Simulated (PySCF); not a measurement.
Gas-phase reaction: SnF₄ + 4 Cl = SnCl₄ + 2 F₂

Method: PySCF energies (xtb for GFN2) plus ideal-gas RRHO corrections (1 bar). † marks an energy on the PBE0/def2-TZVP geometry and frequencies; other levels use their own. Open shells (unrestricted): Cl (multiplicity 2); the rest are closed-shell singlets. GFN2 has no spin-polarisation term. Spin-orbit splitting is ignored; it lowers the true energy and changes the entropy of Cl. Sn: scalar-relativistic def2 core potential, no spin-orbit coupling.

```
level              ΔH°(298 K), kJ
-----------------  --------------
BLYP/def2-TZVP†               ___
GFN2-xTB                     -212
M06-2X/def2-TZVP†             110
PBE0/def2-QZVP†                81
PBE0/def2-TZVP                ___
LDA/def2-TZVP†                ___
```

Task: Some entries are withheld; supply them.

Result: 
- BLYP/def2-TZVP†, ΔH°(298 K), kJ: 88
- PBE0/def2-TZVP, ΔH°(298 K), kJ: 65
- LDA/def2-TZVP†, ΔH°(298 K), kJ: -128
